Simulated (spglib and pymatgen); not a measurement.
This cell was written in a non-standard basis with a shifted origin.

```xyz
36
Lattice="-3.0804 0.0000 15.5368 -7.3155 5.0845 0.0000 -7.3155 0.0000 0.0000" Properties=species:S:1:pos:R:3 pbc="T T T"
I     -1.7403     0.1804     4.8983
I    -10.5960     3.6796    12.6667
I    -14.2748     3.2408    12.2565
I     -5.4192     0.6192     4.4881
I    -10.7793     3.1615     7.9901
I     -1.9236     0.6985     0.2217
I     -8.6829     1.1373    15.3483
I     -7.1426     2.7227     7.5799
In    -5.2116     0.6589    10.1233
In   -10.9869     3.2011     2.3549
Na    -8.8693     0.6589    10.1233
Na    -7.3291     3.2011     2.3549
O    -10.9185     1.8771     9.3418
O     -4.0110     1.7185     3.9645
O     -9.3783     1.9829     1.5734
O    -10.1305     2.0490    14.6803
O    -12.1875     4.2607     8.5137
O     -9.3382     3.9836     8.7064
O    -12.5954     4.4194     3.1364
O    -14.1356     4.5251    10.9048
O    -10.6472     4.6838     0.7453
O    -10.4622     4.7377     5.9517
O     -7.2765     1.6646    14.2950
O     -5.7362     2.1954     6.5265
O     -8.4004     2.4186    11.5403
O     -7.7980     4.9609     0.9380
O     -5.5512     2.1415    11.7329
O     -8.5903     1.8110     6.9119
O     -6.8579     1.5344     8.9922
O     -9.3405     4.0767     3.4860
O     -7.6081     4.3533     5.5664
O    -10.8808     4.8678    11.2544
O    -16.4638     4.5912    13.3348
O    -12.0024     4.2068    13.7201
O     -6.8602     1.4414     3.7719
O     -5.3177     2.3256     1.2238
```

**Question.** Find the space group, the conventional cell and the occupied Wyckoff positions.

**Answer.** Monoclinic, point group 2/m, Pearson symbol mP36; the primitive cell holds 36 atoms. Sites, in one of the equivalent choices of origin:

Space group P2₁/c (No. 14); a = 7.3155 Å, b = 5.0845 Å, c = 15.8392 Å, α = 90.00°, β = 101.21°, γ = 90.00°

| atom | site | symmetry | x | y | z |
|---|---|---|---|---|---|
| Na | 2d | -1 | 0.5000 | 0.0000 | 0.5000 |
| In | 2c | -1 | 0.0000 | 0.0000 | 0.5000 |
| I | 4e | 1 | 0.3329 | 0.0941 | 0.1637 |
| I | 4e | 1 | 0.8189 | 0.0078 | 0.1373 |
| O | 4e | 1 | 0.2557 | 0.3278 | 0.0728 |
| O | 4e | 1 | 0.1692 | 0.1978 | 0.2315 |
| O | 4e | 1 | 0.5489 | 0.2734 | 0.2067 |
| O | 4e | 1 | 0.8013 | 0.2604 | 0.0503 |
| O | 4e | 1 | 0.0028 | 0.2916 | 0.3964 |
| O | 4e | 1 | 0.3975 | 0.3461 | 0.4088 |

The structure is the DFT-relaxed one (GGA, GGA+U or r2SCAN) of Materials Project entry mp-1196607. (spglib and pymatgen; tolerance 0.01 Å.)
